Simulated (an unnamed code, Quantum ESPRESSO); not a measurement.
# Screening and band shifts of Hf2NO2 MXene, 1 layer, part 3 of 6

How does Hf2NO2 MXene, 1 layer respond to a gate-like field without added charge?

Quantum ESPRESSO 7.5; plane-wave DFT, RPBE, GBRV ultrasoft pseudopotentials made under PBE; geometry and cross-check by the unnamed code with PAW datasets.

So far. Step 3 (Ground state: no field): The run needed 14 iterations to bring the estimated error under 1e-09 Ry; the largest force on any atom, held or free, is 0.12 eV/Å. Step 4 (Electrostatic potential): The vacuum is flat to 0.1 meV/Å, so its level is well defined. Inside the slab the curve depends on the local part of the pseudopotentials; only the vacuum level has a meaning of its own.

## Step 5: Bands along a path: no field

A bands run reads the converged density and follows the path given under K_POINTS.

The input, f0.bands.in:

```
&control
  prefix = 'f0.bands'
  outdir = './out'
  pseudo_dir = './pseudo'
  calculation = 'bands'
  tefield = .true.
  dipfield = .true.
/
&system
  ibrav = 0
  nat = 5
  ntyp = 3
  ecutwfc = 40
  ecutrho = 200
  input_dft = 'rpbe'
  occupations = 'smearing'
  smearing = 'fd'
  degauss = 0.004
  edir = 3
  emaxpos = 0.97
  eopreg = 0.04
  eamp = 0.0
  nbnd = 26
/
&electrons
  conv_thr = 1e-07
  mixing_beta = 0.4
  electron_maxstep = 120
  mixing_mode = 'local-TF'
/
ATOMIC_SPECIES
  O   15.9990  o_pbe_v1.2.uspp.F.UPF
  Hf  178.4900  hf_pbe_v1.uspp.F.UPF
  N   14.0070  n_pbe_v1.2.uspp.F.UPF
CELL_PARAMETERS angstrom
  3.22963419646884 0.00000000000000 0.00000000000000
  -1.61481709823442 2.79694525907296 -0.00000000000000
  0.00000000000000 0.00000000000000 22.02460264140000
ATOMIC_POSITIONS crystal
  O   0.333333333333 0.666666666667 0.394572722355
  Hf  0.666666666667 0.333333333333 0.439247780641
  N   0.000000000000 -0.000000000000 0.500000000532
  Hf  0.333333333333 0.666666666667 0.560752203541
  O   0.666666666667 0.333333333333 0.605427292930
K_POINTS crystal_b
4
  0.0000000000 0.0000000000 0.0000000000 14
  0.5000000000 0.0000000000 0.0000000000 14
  0.3333333333 0.3333333333 0.0000000000 14
  0.0000000000 0.0000000000 0.0000000000 1
```

Launch:

```bash
cp -r out/f0.save out/f0.bands.save
cp out/f0.xml out/f0.bands.xml
OMP_NUM_THREADS=1 mpirun -n 4 pw.x -nk 4 -in f0.bands.in > f0.bands.out
```

Output:

```text
[banner, memory and clock lines left out]
Program PWSCF v.7.5 starts

          URL

     Presently no symmetry can be used with electric field

     IMPORTANT: XC functional enforced from input :
     Exchange-correlation= RPBE
                           (   1   4  44   4   0   0   0)
     Any further DFT definition will be discarded
     Please, verify this is what you really want

     Atomic positions and unit cell read from directory:
     ./out/f0.bands.save/

     G-vector sticks info

     bravais-lattice index     =            0
     lattice parameter (alat)  =       6.1031  a.u.
     unit-cell volume          =    1342.5856 (a.u.)^3
     number of atoms/cell      =            5
     number of atomic types    =            3
     number of electrons       =        41.00
     number of Kohn-Sham states=           26
     kinetic-energy cutoff     =      40.0000  Ry
     charge density cutoff     =     200.0000  Ry
     Exchange-correlation= RPBE
                           (   1   4  44   4   0   0   0)

     celldm(1)=   6.103124  celldm(2)=   0.000000  celldm(3)=   0.000000
     celldm(4)=   0.000000  celldm(5)=   0.000000  celldm(6)=   0.000000

     crystal axes: (cart. coord. in units of alat)
               a(1) = (   1.000000   0.000000   0.000000 )
               a(2) = (  -0.500000   0.866025  -0.000000 )
               a(3) = (   0.000000   0.000000   6.819535 )

     reciprocal axes: (cart. coord. in units 2 pi/alat)
               b(1) = (  1.000000  0.577350 -0.000000 )
               b(2) = (  0.000000  1.154701  0.000000 )
               b(3) = ( -0.000000  0.000000  0.146638 )

     PseudoPot. # 1 for O  read from file:
     ./pseudo/o_pbe_v1.2.uspp.F.UPF
     Pseudo is Ultrasoft + core correction, Zval =  6.0
     Generated by new atomic code, or converted to UPF format
     Using radial grid of  737 points,  5 beta functions with:
                l(1) =   0
                l(2) =   0
                l(3) =   1
                l(4) =   1
                l(5) =   2
     Q(r) pseudized with  8 coefficients,  rinner =    0.900   0.900   0.900
                                                       0.900   0.900

     PseudoPot. # 2 for Hf read from file:
     ./pseudo/hf_pbe_v1.uspp.F.UPF
     Pseudo is Ultrasoft + core correction, Zval = 12.0
     Generated by new atomic code, or converted to UPF format
     Using radial grid of  921 points,  8 beta functions with:
                l(1) =   0
                l(2) =   0
                l(3) =   0
                l(4) =   1
                l(5) =   1
                l(6) =   2
                l(7) =   2
                l(8) =   3
     Q(r) pseudized with  6 coefficients,  rinner =    1.200   1.200   1.200
                                                       1.200   1.200   1.200
                                                       1.200

     PseudoPot. # 3 for N  read from file:
     ./pseudo/n_pbe_v1.2.uspp.F.UPF
     Pseudo is Ultrasoft + core correction, Zval =  5.0
     Generated by new atomic code, or converted to UPF format
     Using radial grid of  729 points,  4 beta functions with:
                l(1) =   0
                l(2) =   0
                l(3) =   1
                l(4) =   1
     Q(r) pseudized with  8 coefficients,  rinner =    0.900   0.900   0.900

     atomic species   valence    mass     pseudopotential
     O                 6.00    15.99900     O ( 1.00)
     Hf               12.00   178.49000     Hf( 1.00)
     N                 5.00    14.00700     N ( 1.00)

     No symmetry found

   Cartesian axes

     site n.     atom                  positions (alat units)
         1        O      tau(   1) = (  -0.0000000   0.5773503   2.6908024  )
         2        Hf     tau(   2) = (   0.5000000   0.2886751   2.9954655  )
         3        N      tau(   3) = (   0.0000000   0.0000000   3.4097674  )
         4        Hf     tau(   4) = (  -0.0000000   0.5773503   3.8240691  )
         5        O      tau(   5) = (   0.5000000   0.2886751   4.1287325  )

     number of k points=    43  Fermi-Dirac smearing, width (Ry)=  0.0040
                       cart. coord. in units 2pi/alat
        k(    1) = (   0.0000000   0.0000000   0.0000000), wk =   0.0465116
        k(    2) = (   0.0357143   0.0206197   0.0000000), wk =   0.0465116
        k(    3) = (   0.0714286   0.0412393   0.0000000), wk =   0.0465116
        k(    4) = (   0.1071429   0.0618590   0.0000000), wk =   0.0465116
        k(    5) = (   0.1428571   0.0824786   0.0000000), wk =   0.0465116
        k(    6) = (   0.1785714   0.1030983   0.0000000), wk =   0.0465116
        k(    7) = (   0.2142857   0.1237179   0.0000000), wk =   0.0465116
        k(    8) = (   0.2500000   0.1443376   0.0000000), wk =   0.0465116
        k(    9) = (   0.2857143   0.1649572   0.0000000), wk =   0.0465116
        k(   10) = (   0.3214286   0.1855769   0.0000000), wk =   0.0465116
        k(   11) = (   0.3571429   0.2061965   0.0000000), wk =   0.0465116
        k(   12) = (   0.3928571   0.2268162   0.0000000), wk =   0.0465116
        k(   13) = (   0.4285714   0.2474358   0.0000000), wk =   0.0465116
        k(   14) = (   0.4642857   0.2680555   0.0000000), wk =   0.0465116
        k(   15) = (   0.5000000   0.2886751   0.0000000), wk =   0.0465116
        k(   16) = (   0.4880952   0.3092948   0.0000000), wk =   0.0465116
        k(   17) = (   0.4761905   0.3299144   0.0000000), wk =   0.0465116
        k(   18) = (   0.4642857   0.3505341   0.0000000), wk =   0.0465116
        k(   19) = (   0.4523810   0.3711537   0.0000000), wk =   0.0465116
        k(   20) = (   0.4404762   0.3917734   0.0000000), wk =   0.0465116
        k(   21) = (   0.4285714   0.4123930   0.0000000), wk =   0.0465116
        k(   22) = (   0.4166667   0.4330127   0.0000000), wk =   0.0465116
        k(   23) = (   0.4047619   0.4536324   0.0000000), wk =   0.0465116
        k(   24) = (   0.3928571   0.4742520   0.0000000), wk =   0.0465116
        k(   25) = (   0.3809524   0.4948717   0.0000000), wk =   0.0465116
        k(   26) = (   0.3690476   0.5154913   0.0000000), wk =   0.0465116
        k(   27) = (   0.3571429   0.5361110   0.0000000), wk =   0.0465116
        k(   28) = (   0.3452381   0.5567306   0.0000000), wk =   0.0465116
        k(   29) = (   0.3333333   0.5773503   0.0000000), wk =   0.0465116
        k(   30) = (   0.3095238   0.5361110   0.0000000), wk =   0.0465116
        k(   31) = (   0.2857143   0.4948717   0.0000000), wk =   0.0465116
        k(   32) = (   0.2619048   0.4536324   0.0000000), wk =   0.0465116
        k(   33) = (   0.2380952   0.4123930   0.0000000), wk =   0.0465116
[...]
-61.7390 -61.7323 -30.9737 -30.8765 -30.4631 -30.4410 -30.3462 -30.3334
   -17.8116 -17.7442 -14.0392  -6.5223  -5.0051  -4.4070  -4.3734  -3.9827
    -3.5496  -3.3856  -2.8836  -2.4919   1.0975   3.6563   4.4241   4.5856
     5.3723   5.8169

          k = 0.4405 0.3918 0.0000 (  5748 PWs)   bands (ev):

   -61.7385 -61.7321 -30.9613 -30.8676 -30.4646 -30.4593 -30.3658 -30.3338
   -17.7970 -17.7372 -14.0469  -6.4447  -4.9913  -4.3681  -4.3564  -4.0692
    -3.5932  -3.3727  -2.9694  -2.4947   1.2460   3.6988   4.3388   4.3935
     5.3619   5.7407

          k = 0.4286 0.4124 0.0000 (  5748 PWs)   bands (ev):

   -61.7378 -61.7319 -30.9464 -30.8572 -30.4915 -30.4559 -30.3875 -30.3349
   -17.7810 -17.7295 -14.0549  -6.3526  -4.9773  -4.3395  -4.3337  -4.1502
    -3.6546  -3.3653  -3.0352  -2.5100   1.4104   3.7499   4.2024   4.2460
     5.3421   5.6566

          k = 0.4167 0.4330 0.0000 (  5752 PWs)   bands (ev):

   -61.7371 -61.7317 -30.9291 -30.8454 -30.5209 -30.4558 -30.4074 -30.3370
   -17.7644 -17.7215 -14.0625  -6.2474  -4.9650  -4.3345  -4.3172  -4.2108
    -3.7215  -3.3638  -3.0740  -2.5399   1.5856   3.8009   4.0167   4.1577
     5.3157   5.5672

          k = 0.4048 0.4536 0.0000 (  5750 PWs)   bands (ev):

   -61.7363 -61.7315 -30.9097 -30.8327 -30.5523 -30.4657 -30.4178 -30.3398
   -17.7480 -17.7138 -14.0692  -6.1313  -4.9581  -4.3660  -4.3361  -4.2236
    -3.7682  -3.3686  -3.0882  -2.5841   1.7678   3.8220   3.8396   4.1057
     5.2851   5.4748

          k = 0.3929 0.4743 0.0000 (  5766 PWs)   bands (ev):

   -61.7355 -61.7313 -30.8885 -30.8198 -30.5847 -30.4866 -30.4168 -30.3436
   -17.7326 -17.7067 -14.0745  -6.0065  -4.9624  -4.4200  -4.3961  -4.2010
    -3.7763  -3.3813  -3.0836  -2.6405   1.9538   3.6733   3.7728   4.1310
     5.2522   5.3818

          k = 0.3810 0.4949 0.0000 (  5760 PWs)   bands (ev):

   -61.7346 -61.7312 -30.8657 -30.8072 -30.6172 -30.5107 -30.4109 -30.3482
   -17.7191 -17.7005 -14.0781  -5.8758  -4.9870  -4.4763  -4.4723  -4.1659
    -3.7517  -3.4037  -3.0654  -2.7044   2.1410   3.5201   3.6769   4.2085
     5.2188   5.2914

          k = 0.3690 0.5155 0.0000 (  5776 PWs)   bands (ev):

   -61.7339 -61.7312 -30.8419 -30.7961 -30.6488 -30.5335 -30.4032 -30.3538
   -17.7078 -17.6957 -14.0802  -5.7423  -5.0430  -4.5462  -4.5156  -4.1258
    -3.7104  -3.4379  -3.0377  -2.7702   2.3254   3.3837   3.5670   4.3016
     5.1862   5.2082

          k = 0.3571 0.5361 0.0000 (  5774 PWs)   bands (ev):

   -61.7331 -61.7313 -30.8180 -30.7878 -30.6777 -30.5519 -30.3946 -30.3604
   -17.6993 -17.6924 -14.0808  -5.6094  -5.1322  -4.5893  -4.5475  -4.0849
    -3.6644  -3.4841  -3.0036  -2.8319   2.4982   3.2728   3.4560   4.3895
     5.1401   5.1554

          k = 0.3452 0.5567 0.0000 (  5784 PWs)   bands (ev):

   -61.7325 -61.7315 -30.7966 -30.7838 -30.7012 -30.5640 -30.3856 -30.3680
   -17.6937 -17.6908 -14.0807  -5.4806  -5.2429  -4.6083  -4.5668  -4.0501
    -3.6206  -3.5373  -2.9661  -2.8849   2.6342   3.2124   3.3492   4.4537
     5.0999   5.1270

          k = 0.3333 0.5774 0.0000 (  5790 PWs)   bands (ev):

   -61.7320 -61.7319 -30.7848 -30.7848 -30.7116 -30.5680 -30.3766 -30.3765
   -17.6912 -17.6910 -14.0804  -5.3598  -5.3598  -4.6129  -4.5732  -4.0343
    -3.5828  -3.5827  -2.9278  -2.9277   2.6858   3.2497   3.2498   4.4770
     5.1013   5.1014

          k = 0.3095 0.5361 0.0000 (  5776 PWs)   bands (ev):

   -61.7333 -61.7313 -30.8028 -30.7982 -30.6784 -30.5540 -30.3968 -30.3587
   -17.6973 -17.6941 -14.0834  -5.5700  -5.1566  -4.6042  -4.5489  -4.1183
    -3.5742  -3.5325  -2.9872  -2.8574   2.5691   3.0785   3.5780   4.4045
     5.0595   5.2162

          k = 0.2857 0.4949 0.0000 (  5760 PWs)   bands (ev):

   -61.7354 -61.7313 -30.8257 -30.8139 -30.6225 -30.5209 -30.4211 -30.3423
   -17.7108 -17.7065 -14.0975  -5.7119  -5.0318  -4.5907  -4.4859  -4.2954
    -3.5220  -3.4567  -3.0180  -2.8053   2.3842   2.9465   3.9922   4.2648
     5.0357   5.3788

          k = 0.2619 0.4536 0.0000 (  5760 PWs)   bands (ev):

   -61.7384 -61.7320 -30.8320 -30.8196 -30.5648 -30.4799 -30.4488 -30.3283
   -17.7312 -17.7266 -14.1286  -5.7628  -5.0328  -4.5813  -4.4408  -4.3826
    -3.5511  -3.3392  -2.9983  -2.7775   2.2075   2.8472   4.1271   4.3440
     5.0480   5.5141

          k = 0.2381 0.4124 0.0000 (  5740 PWs)   bands (ev):

   -61.7422 -61.7336 -30.8180 -30.8091 -30.5146 -30.4739 -30.4367 -30.3169
   -17.7580 -17.7536 -14.1780  -5.7144  -5.1682  -4.5797  -4.4561  -4.3058
    -3.6122  -3.2923  -2.8846  -2.7781   2.0542   2.7672   4.0228   4.5262
     5.0980   5.5866

          k = 0.2143 0.3712 0.0000 (  5740 PWs)   bands (ev):

   -61.7468 -61.7360 -30.7837 -30.7809 -30.5222 -30.4469 -30.3951 -30.3081
   -17.7911 -17.7888 -14.2411  -5.5701  -5.3528  -4.5877  -4.4672  -4.2185
    -3.6920  -3.2854  -2.8105  -2.7031   1.9292   2.6912   3.9722   4.5568
     5.0675   5.5683

          k = 0.1905 0.3299 0.0000 (  5726 PWs)   bands (ev):

   -61.7520 -61.7390 -30.7357 -30.7327 -30.5534 -30.4001 -30.3580 -30.3002
   -17.8350 -17.8304 -14.3085  -5.5271  -5.3472  -4.6003  -4.5137  -4.1576
    -3.7759  -3.2524  -2.8759  -2.4975   1.8350   2.6095   3.9859   4.5155
     4.8707   5.4386

          k = 0.1667 0.2887 0.0000 (  5704 PWs)   bands (ev):

   -61.7575 -61.7426 -30.6777 -30.6764 -30.5744 -30.3572 -30.3307 -30.2887
   -17.8951 -17.8757 -14.3690  -5.6709  -5.0969  -4.5874  -4.5850  -4.1662
    -3.8512  -3.1458  -2.9700  -2.2949   1.7763   2.5233   4.0578   4.3808
     4.6209   5.2014

          k = 0.1429 0.2474 0.0000 (  5710 PWs)   bands (ev):

   -61.7632 -61.7464 -30.6643 -30.6082 -30.5421 -30.3200 -30.3177 -30.2685
   -17.9703 -17.9262 -14.4128  -5.7813  -4.9510  -4.6685  -4.4415  -4.2432
    -3.9058  -3.0754  -2.9613  -2.1230   1.7613   2.4416   4.0563   4.1652
     4.4914   4.9023

          k = 0.1190 0.2062 0.0000 (  5724 PWs)   bands (ev):

   -61.7687 -61.7502 -30.6879 -30.5380 -30.4651 -30.3111 -30.2888 -30.2453
   -18.0580 -17.9799 -14.4352  -5.8643  -4.9458  -4.7438  -4.3433  -4.2219
    -3.9072  -3.1366  -2.7299  -2.0107   1.7972   2.3731   3.6700   4.2663
     4.3849   4.6315

          k = 0.0952 0.1650 0.0000 (  5716 PWs)   bands (ev):

   -61.7737 -61.7538 -30.7155 -30.4751 -30.3817 -30.3017 -30.2636 -30.2247
   -18.1516 -18.0337 -14.4370  -5.9298  -4.9803  -4.8161  -4.4104  -4.1545
    -3.8670  -3.0152  -2.4865  -1.9789   1.8835   2.3206   3.2860   4.2495
     4.2684   4.5178

          k = 0.0714 0.1237 0.0000 (  5697 PWs)   bands (ev):

   -61.7779 -61.7569 -30.7399 -30.4301 -30.3058 -30.2827 -30.2439 -30.2084
   -18.2412 -18.0832 -14.4243  -5.9850  -5.0124  -4.8944  -4.4064  -4.1718
    -3.9319  -2.6797  -2.2673  -2.0223   2.0058   2.2824   2.9214   4.0897
     4.1920   4.5384

          k = 0.0476 0.0825 0.0000 (  5721 PWs)   bands (ev):

   -61.7811 -61.7593 -30.7587 -30.4068 -30.2557 -30.2476 -30.2277 -30.1971
   -18.3156 -18.1234 -14.4060  -6.0305  -5.0310  -4.9683  -4.3423  -4.1992
    -4.0435  -2.2961  -2.1874  -2.0243   2.1347   2.2570   2.5942   3.9419
     4.1437   4.3498

          k = 0.0238 0.0412 0.0000 (  5717 PWs)   bands (ev):

   -61.7831 -61.7608 -30.7703 -30.3975 -30.2321 -30.2265 -30.2017 -30.1908
   -18.3648 -18.1497 -14.3908  -6.0615  -5.0371  -5.0196  -4.2655  -4.2214
    -4.1313  -2.2752  -1.9976  -1.9234   2.2308   2.2436   2.3506   3.8551
     4.1154   4.1753

          k = 0.0000 0.0000 0.0000 (  5735 PWs)   bands (ev):

   -61.7838 -61.7613 -30.7743 -30.3951 -30.2230 -30.2230 -30.1890 -30.1890
   -18.3820 -18.1589 -14.3850  -6.0726  -5.0377  -5.0377  -4.2311  -4.2311
    -4.1626  -2.3192  -1.8833  -1.8833   2.2397   2.2397   2.2833   3.8346
     4.1045   4.1045

     XML data file, pseudopotentials, collected wavefunctions

Note: The following floating-point exceptions are signalling: IEEE_UNDERFLOW_FLAG
Note: The following floating-point exceptions are signalling: IEEE_UNDERFLOW_FLAG
Note: The following floating-point exceptions are signalling: IEEE_UNDERFLOW_FLAG
Note: The following floating-point exceptions are signalling: IEEE_UNDERFLOW_FLAG
[key lines of the parts left out:]
Dipole field         -0.0000 Ry au,
```

Hardware: 4 MPI ranks of Arm Neoverse V2, shared host.

Band numbers count within the set of bands kept for display. Electronic bands along the path, in eV, zero at the Fermi level; # counts the bands kept:

```
  point     #6     #7     #8     #9    #10   #11   #12   #13
      Γ  -5.76  -3.91  -3.48  -3.48   0.65  0.65  0.69  2.24
halfway  -5.56  -4.75  -4.22  -3.81  -0.34  1.62  2.00  2.67
      M  -5.09  -5.05  -4.24  -4.11  -0.80  1.99  3.00  3.61
halfway  -5.31  -4.96  -4.67  -4.13  -0.01  2.21  2.42  2.56
      K  -5.18  -5.18  -4.52  -4.52   1.09  1.66  1.66  2.88
halfway  -5.44  -4.74  -4.56  -3.89   0.18  0.93  2.46  2.79
      Γ  -5.76  -3.91  -3.48  -3.48   0.65  0.65  0.69  2.24
```

## Step 6: SCF with pw.x: field 0.1 V/Å

eamp is the field in Hartree atomic units (1 a.u. = 51.42 V/Å). With dipfield on, it is the field in the vacuum beside an isolated sheet. The run starts from the density of the one before.

The input, f1.in:

```
&control
  prefix = 'f1'
  outdir = './out'
  pseudo_dir = './pseudo'
  calculation = 'scf'
  tprnfor = .true.
  tefield = .true.
  dipfield = .true.
/
&system
  ibrav = 0
  nat = 5
  ntyp = 3
  ecutwfc = 40
  ecutrho = 200
  input_dft = 'rpbe'
  occupations = 'smearing'
  smearing = 'fd'
  degauss = 0.004
  edir = 3
  emaxpos = 0.97
  eopreg = 0.04
  eamp = 0.00194469
/
&electrons
  conv_thr = 1e-09
  mixing_beta = 0.4
  electron_maxstep = 120
  mixing_mode = 'plain'
  startingpot = 'file'
/
ATOMIC_SPECIES
  O   15.9990  o_pbe_v1.2.uspp.F.UPF
  Hf  178.4900  hf_pbe_v1.uspp.F.UPF
  N   14.0070  n_pbe_v1.2.uspp.F.UPF
CELL_PARAMETERS angstrom
  3.22963419646884 0.00000000000000 0.00000000000000
  -1.61481709823442 2.79694525907296 -0.00000000000000
  0.00000000000000 0.00000000000000 22.02460264140000
ATOMIC_POSITIONS crystal
  O   0.333333333333 0.666666666667 0.394572722355
  Hf  0.666666666667 0.333333333333 0.439247780641
  N   0.000000000000 -0.000000000000 0.500000000532
  Hf  0.333333333333 0.666666666667 0.560752203541
  O   0.666666666667 0.333333333333 0.605427292930
K_POINTS automatic
  12 12 1 0 0 0
```

Launch:

```bash
cp -r out/f0.save out/f1.save
OMP_NUM_THREADS=1 mpirun -n 4 pw.x -nk 4 -in f1.in > f1.out
```

Output:

```text
[banner, memory and clock lines left out]
Program PWSCF v.7.5 starts
[...]
number of electrons       =        41.00
     number of Kohn-Sham states=           25
     kinetic-energy cutoff     =      40.0000  Ry
     charge density cutoff     =     200.0000  Ry
[...]
number of k points=    74  Fermi-Dirac smearing, width (Ry)=  0.0040
[...]
Dense  grid:    64081 G-vectors     FFT dimensions: (  27,  27, 192)
[...]
The initial density is read from file :
[...]
negative rho (up, down):  2.254E-01 0.000E+00
[...]
Starting wfcs are   38 randomized atomic wfcs
[...]
negative rho (up, down):  2.254E-01 0.000E+00
[...]
estimated scf accuracy    <       0.01066640 Ry
[...]
negative rho (up, down):  2.254E-01 0.000E+00
[...]
estimated scf accuracy    <       0.14519677 Ry
[...]
negative rho (up, down):  2.254E-01 0.000E+00
[...]
estimated scf accuracy    <       0.00007820 Ry
[...]
negative rho (up, down):  2.254E-01 0.000E+00
[...]
estimated scf accuracy    <       0.00000748 Ry
[...]
negative rho (up, down):  2.254E-01 0.000E+00
[...]
estimated scf accuracy    <       0.00000127 Ry
[...]
negative rho (up, down):  2.254E-01 0.000E+00
[...]
estimated scf accuracy    <       0.00000008 Ry
[...]
negative rho (up, down):  2.254E-01 0.000E+00
[...]
estimated scf accuracy    <       0.00000004 Ry
[...]
negative rho (up, down):  2.254E-01 0.000E+00
[...]
estimated scf accuracy    <          4.4E-09 Ry
[...]
negative rho (up, down):  2.254E-01 0.000E+00
[...]
Computed dipole along edir(3) :
        Dipole                0.0530 Ry au,          0.1347 Debye
        Dipole field          0.0005 Ry au,
        E field amplitude [Ha a.u.]:  1.9447E-03
        Potential amp.        0.1158 Ry
        Total length         39.9556 bohr
[...]
the Fermi energy is     1.6091 ev
!    total energy              =    -403.56346134 Ry
     estimated scf accuracy    <          6.2E-10 Ry
     smearing contrib. (-TS)   =      -0.00158838 Ry
     internal energy E=F+TS    =    -403.56187297 Ry
[...]
one-electron contribution =   -2497.17883665 Ry
     hartree contribution      =    1251.27191432 Ry
     xc contribution           =    -172.02120435 Ry
     ewald contribution        =    1014.36643352 Ry
     electric field correction =      -0.00017981 Ry
     convergence has been achieved in   9 iterations
     negative rho (up, down):  2.254E-01 0.000E+00
[...]
Total force =     0.007454     Total SCF correction =     0.000114
[...]
```

Read from the output:

- free energy: -5490.7606 eV
- energy at zero smearing: -5490.7498 eV
- Fermi energy: 1.609 eV
- dipole along the normal: 0.02804 e·Å

The dipole goes from -0.0000 to 0.0280 e Å, 0.2806 e Å per V/Å.

## Step 7: Electrostatic potential

The input, f1.pot.in:

```
&inputpp
  prefix = 'f1'
  outdir = './out'
  filplot = 'f1.pot.dat'
  plot_num = 11
/
```

Launch:

```bash
OMP_NUM_THREADS=1 mpirun -n 4 pp.x -in f1.pot.in > f1.pot.out
```

Hardware: 4 MPI ranks.

This step gave:

- slope of the potential above: 0.1000 eV/Å
- upper vacuum line continued to the top atoms, over the Fermi level: 4.301 eV
- slope of the potential below: 0.09999 eV/Å
- lower vacuum line continued to the bottom atoms, over the Fermi level: 4.398 eV

The slope in the vacuum is 0.100 eV/Å for an applied 0.10 V/Å, as it should be.

(Continued in part 4 of 6.)

[Logs are printed without paths, hosts, clocks, repeated set-up lines and the standing remarks that a program may print on its own settings, such as how far it seeks lower states.]

[Hosts, paths, dates, database ids (printed as entryN), source tags and the programs' standing remarks are cut or masked in the printed files.]

[Maps of the electrostatic potential energy from the unnamed code leave out the sawtooth potential of an applied field or a dipole correction, so their vacuum need not be flat; planar profiles and work functions include it.]
